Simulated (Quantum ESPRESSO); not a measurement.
K$_{2}$RbScBr$_{6}$, space group Fm-3m (No. 225):

```
K2RbScBr6
1.0
    0.00000     5.88936     5.88936
    5.88936     0.00000     5.88936
    5.88936     5.88936     0.00000
K Rb Sc Br
2 1 1 6
Direct
  0.75000   0.75000   0.75000
  0.25000   0.25000   0.25000
  0.50000   0.50000   0.50000
  0.00000   0.00000   0.00000
  0.77461   0.22539   0.22539
  0.22539   0.77461   0.77461
  0.22539   0.77461   0.22539
  0.77461   0.22539   0.77461
  0.22539   0.22539   0.77461
  0.77461   0.77461   0.22539
```
The cell comes from the Materials Project (a computed structure). It is K2RbScBr6 in Fm-3m; whether this form has been observed was not checked. Stability against distortions was not tested. The run has no spin polarisation.

```tsv
site	Wyckoff letter	site symmetry
K	c	-43m
Rb	b	m-3m
Sc	a	m-3m
Br	e	4mm
```

Cores are frozen. Against all-electron runs on small test molecules, this scheme's |Vzz| missed by −5 % on Br.

Q: Where does symmetry force the field gradient to vanish or to be axial, and what does a PBE PAW density (pw.x of a modified build of Quantum ESPRESSO, JTH datasets) with the all-electron reconstruction of Petrilli and co-workers give?

A: 
| site | by symmetry | Vzz (a.u.) | η_Q |
|---|---|---|---|
| K | vanishes (cubic site) | 0 | – |
| Rb | vanishes (cubic site) | 0 | – |
| Sc | vanishes (cubic site) | 0 | – |
| Br | axial, η = 0 (an axis of order 3 or more) | 1.085 | 0.00 |
